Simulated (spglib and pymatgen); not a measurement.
Total pair distribution g(r) of the ideal crystal, all pairs weighted alike, broadened by a Gaussian of σ = 0.08 Å:

| r (Å) | g(r) |
|---|---|
| 1.1 | 0.00 |
| 1.2 | 0.01 |
| 1.3 | 0.14 |
| 1.4 | 0.53 |
| 1.5 | 0.42 |
| 1.6 | 0.07 |
| 1.7 | 0.00 |
| 1.8 | 0.00 |
| 1.9 | 0.00 |
| 2.0 | 0.00 |
| 2.1 | 0.01 |
| 2.2 | 0.15 |
| 2.3 | 0.54 |
| 2.4 | 1.02 |
| 2.5 | 1.14 |
| 2.6 | 0.37 |
| 2.7 | 0.23 |
| 2.8 | 1.22 |
| 2.9 | 2.36 |
| 3.0 | 1.96 |
| 3.1 | 1.15 |
| 3.2 | 0.79 |
| 3.3 | 1.30 |
| 3.4 | 2.45 |
| 3.5 | 2.31 |
| 3.6 | 1.69 |
| 3.7 | 1.45 |
| 3.8 | 0.98 |
| 3.9 | 0.76 |
| 4.0 | 0.80 |
| 4.1 | 0.69 |
| 4.2 | 0.60 |
| 4.3 | 0.61 |
| 4.4 | 0.76 |
| 4.5 | 0.75 |
| 4.6 | 0.75 |
| 4.7 | 0.70 |
| 4.8 | 0.62 |
| 4.9 | 0.59 |
| 5.0 | 0.86 |
| 5.1 | 1.07 |
| 5.2 | 1.05 |
| 5.3 | 0.96 |
| 5.4 | 0.84 |
| 5.5 | 0.83 |
| 5.6 | 0.77 |
| 5.7 | 0.83 |
| 5.8 | 1.02 |
| 5.9 | 1.15 |
| 6.0 | 1.25 |

Question: To which candidate does the pair distribution belong?
A) PrBrCl2, Pm (No. 6), a = 7.5742 Å, b = 4.3474 Å, c = 7.6759 Å, α = γ = 90.00°, β = 118.74°
B) Pr3CCl5, C2/c (No. 15), a = 14.0055 Å, b = 8.7199 Å, c = 15.8863 Å, α = γ = 90.00°, β = 97.26°
C) Pr12(OsC3)5, P-62m (No. 189), a = b = 11.0319 Å, c = 5.3962 Å, α = β = 90.00°, γ = 120.00°
D) Pr5C2Cl9, P-1 (No. 2), a = 8.5707 Å, b = 8.6497 Å, c = 12.0337 Å, α = 84.46°, β = 85.13°, γ = 61.22°

Answer: D, Pr5C2Cl9, P-1 (No. 2), a = 8.5707 Å, b = 8.6497 Å, c = 12.0337 Å, α = 84.46°, β = 85.13°, γ = 61.22°

Other candidates: Pr3CCl5, DFT-relaxed, Materials Project mp-571490; Pr12(OsC3)5, DFT-relaxed, Materials Project mp-1209971; PrBrCl2, DFT-relaxed, Materials Project mp-1219679.

Structure: Materials Project mp-567555, relaxed with DFT. By spglib and pymatgen, symprec 0.01 Å.
